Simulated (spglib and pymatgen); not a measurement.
Space group I-4 (No. 82); a = 5.7657 Å, b = 5.7657 Å, c = 11.4587 Å, α = 90.00°, β = 90.00°, γ = 90.00°

| atom | site | symmetry | x | y | z |
|---|---|---|---|---|---|
| In | 2b | -4.. | 0.0000 | 0.0000 | 0.5000 |
| Ga | 2c | -4.. | 0.0000 | 0.5000 | 0.2500 |
| Cu | 2d | -4.. | 0.5000 | 0.0000 | 0.2500 |
| Cu | 2a | -4.. | 0.0000 | 0.0000 | 0.0000 |
| Se | 8g | 1 | 0.2678 | 0.2647 | 0.3686 |

In the conventional cell, repeated periodically, the Cu atom at (0.0000, 0.0000, 0.0000) of the first cell is removed; no atom relaxes.

**Question.** Which space group has the crystal after this change?

**Answer.** Tetragonal, point group -4 (order 4, from 4), Pearson symbol tP15. Geometry alone; nothing is said of energy. Sites in one of the equivalent settings:

Space group P-4 (No. 81); a = b = 5.766 Å, c = 11.459 Å, α = β = γ = 90.00°

| atom | site | symmetry | x | y | z |
|---|---|---|---|---|---|
| In | 1c | -4.. | 0.5000 | 0.5000 | 0.0000 |
| Ga | 2g | 2.. | 0.0000 | 0.5000 | 0.2500 |
| Cu | 2g | 2.. | 0.5000 | 0.0000 | 0.2500 |
| Se | 4h | 1 | 0.2678 | 0.2647 | 0.3686 |
| Se | 4h | 1 | 0.7647 | 0.2322 | 0.1314 |
| In | 1b | -4.. | 0.0000 | 0.0000 | 0.5000 |
| Cu | 1d | -4.. | 0.5000 | 0.5000 | 0.5000 |

Coordinates from mp-1224147 of the Materials Project (computed, not measured). (spglib and pymatgen; tolerance 0.01 Å.)
